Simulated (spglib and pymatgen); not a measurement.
PrNiAs in P-6m2

Space group P-6m2 (No. 187); a = 4.112 Å, b = 4.112 Å, c = 4.108 Å, α = 90.00°, β = 90.00°, γ = 120.00°

| atom | site | symmetry | x | y | z |
|---|---|---|---|---|---|
| Pr | 1f | -6m2 | 0.6667 | 0.3333 | 0.5000 |
| Ni | 1c | -6m2 | 0.3333 | 0.6667 | 0.0000 |
| As | 1a | -6m2 | 0.0000 | 0.0000 | 0.0000 |

**Question.** Decompose the zone-centre vibrations into irreducible representations and say which are IR or Raman active.

**Answer.** Point group -6m2, 3 atoms in the primitive cell, 9 modes. Γ = 3E' + 3A2''. Acoustic: E' + A2''. IR active: 2E' + 2A2''. Raman active: 2E'. Silent: none. (Labels as in phonopy's character tables, standard setting.)

Coordinates from mp-1206687 of the Materials Project (computed, not measured). By spglib and pymatgen, symprec 0.01 Å.
